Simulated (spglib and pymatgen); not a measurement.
# Y2(InSn)3: a form to analyse

An unreduced description of a crystal follows.

```yaml
crystal:
  lattice:
    - [0.99336, 1.87677, 4.18463]
    - [4.51500, -1.18696, -0.53944]
    - [1.68142, 8.26108, -4.10417]
  atoms:
    - { symbol: In, position: [0.47124, 0.59241, 0.95584] }
    - { symbol: In, position: [0.47124, 0.59241, 0.45776] }
    - { symbol: In, position: [0.97124, 0.59241, 0.70680] }
    - { symbol: Sn, position: [0.47124, 0.09241, 0.20680] }
    - { symbol: Sn, position: [0.97124, 0.59241, 0.20680] }
    - { symbol: Sn, position: [0.47124, 0.09241, 0.70680] }
    - { symbol: Y, position: [0.97124, 0.09241, 0.95883] }
    - { symbol: Y, position: [0.97124, 0.09241, 0.45477] }
```

Question: Reduce this cell to its standard setting and name the space group.

Answer: Orthorhombic, point group mmm, Pearson symbol oP8; the primitive cell holds 8 atoms. Sites, in one of the equivalent choices of origin:

Space group Pmmm (No. 47); a = 4.6926 Å, b = 4.6995 Å, c = 9.3764 Å, α = β = γ = 90.00°

```tsv
atom	site	symmetry	x	y	z
Y	2q	mm2	0.0000	0.0000	0.2480
In	2t	mm2	0.5000	0.5000	0.2510
In	1g	mmm	0.0000	0.5000	0.5000
Sn	1e	mmm	0.0000	0.5000	0.0000
Sn	1d	mmm	0.5000	0.0000	0.5000
Sn	1b	mmm	0.5000	0.0000	0.0000
```

The structure is the DFT-relaxed one (GGA, GGA+U or r2SCAN) of Materials Project entry mp-1216238. Analysis: spglib and pymatgen, 0.01 Å.
